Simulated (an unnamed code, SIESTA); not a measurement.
## PdAu3 (P1, 4 atoms in the cell) computed with different codes at matched settings

Relaxation of cell and atoms.

```yaml
crystal:
  lattice:
    - [-2.05260, 2.05260, 4.00265]
    - [2.05260, -2.05260, 4.00265]
    - [2.05260, 2.05260, -4.00265]
  atoms:
    - { symbol: Pd, position: [0.96939, 0.00369, 0.98641] }
    - { symbol: Au, position: [0.76710, 0.22851, 0.49291] }
    - { symbol: Au, position: [0.26087, 0.76775, 0.52682] }
    - { symbol: Au, position: [0.50264, 0.50005, 0.99385] }
```

Shared settings, as the unnamed code writes them: kpoints.mp_grid.grid = 5 5 6; scf.occupations.method = gaussian; scf.occupations.width = 0.0037 Ry. Potentials and cutoffs stand in the table.

```tsv
code	model	final volume (Å³/atom)	cutoff
SIESTA	GGA PBEsol, numerical atomic orbitals DZP, PseudoDojo PBEsol standard norm-conserving potentials (rewritten from UPF to PSML)	16.13	grid 400 Ry
unnamed code	PBEsol, PAW files made with PBE	16.31	30.9 Ry
```

On the unnamed code's run: spin-orbit coupling is off. Spin polarisation is off.

The spread over the programs that give each value: final volume within 0.18 Å³/atom.

SIESTA uses small atom-centred bases, whose incompleteness enters pressures, forces and empty levels differently from a plane-wave cutoff. The programs treat the finite-basis stress differently while the cell relaxes: the unnamed code adds an estimate of it.

The starting cell comes from a database of computed structures (which also holds hypothetical and non-ambient phases and stackings), without a prior relaxation at this level. Its atoms were displaced at random from the sites of space group no. 139.

Keys are those of the unnamed code.
